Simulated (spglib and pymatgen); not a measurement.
**Tb₇NiI₁₂: one structure**

This cell was written in a non-standard basis with a shifted origin.

```yaml
crystal:
  lattice:
    - [-1.38716, 2.00513, 9.36809]
    - [7.12319, 5.84475, 6.81131]
    - [-5.49548, 2.61133, -14.37043]
  atoms:
    - { symbol: I, position: [0.20896, 0.45209, 0.43831] }
    - { symbol: I, position: [0.30062, 0.90612, 0.82049] }
    - { symbol: I, position: [0.61232, 0.76760, 0.36715] }
    - { symbol: I, position: [0.99828, 0.05743, 0.28660] }
    - { symbol: I, position: [0.08224, 0.53264, 0.68197] }
    - { symbol: I, position: [0.75494, 0.69615, 0.13600] }
    - { symbol: I, position: [0.84768, 0.14978, 0.53066] }
    - { symbol: I, position: [0.14090, 0.98598, 0.05545] }
    - { symbol: I, position: [0.67098, 0.22094, 0.74063] }
    - { symbol: I, position: [0.54426, 0.30149, 0.98429] }
    - { symbol: I, position: [0.45260, 0.84746, 0.60211] }
    - { symbol: I, position: [0.90554, 0.60380, 0.89194] }
    - { symbol: Ni, position: [0.37661, 0.37679, 0.21130] }
    - { symbol: Tb, position: [0.54396, 0.07929, 0.18070] }
    - { symbol: Tb, position: [0.60516, 0.47634, 0.50880] }
    - { symbol: Tb, position: [0.01016, 0.34619, 0.11175] }
    - { symbol: Tb, position: [0.14806, 0.27724, 0.91380] }
    - { symbol: Tb, position: [0.20926, 0.67429, 0.24190] }
    - { symbol: Tb, position: [0.74306, 0.40739, 0.31085] }
    - { symbol: Tb, position: [0.87661, 0.87679, 0.71130] }
```

Q: Determine the space group and list the independent atoms.

A: Trigonal, point group -3, Pearson symbol hR20; the primitive cell holds 20 atoms. Sites, in one of the equivalent choices of origin:

Space group R-3, hexagonal axes (No. 148); a = b = 15.605 Å, c = 10.619 Å, α = β = 90.00°, γ = 120.00°

```json
[
 {"atom": "Tb", "site": "18f", "symmetry": "1", "x": "0.1550", "y": "0.0430", "z": "0.1425"},
 {"atom": "Tb", "site": "3b", "symmetry": "-3.", "x": "0.0000", "y": "0.0000", "z": "0.5000"},
 {"atom": "Ni", "site": "3a", "symmetry": "-3.", "x": "0.0000", "y": "0.0000", "z": "0.0000"},
 {"atom": "I", "site": "18f", "symmetry": "1", "x": "0.3137", "y": "0.2327", "z": "0.0057"},
 {"atom": "I", "site": "18f", "symmetry": "1", "x": "0.1316", "y": "0.1833", "z": "0.3391"}
]
```

Structure: Materials Project mp-1106228, relaxed with DFT. Worked out with spglib and pymatgen to 0.01 Å.
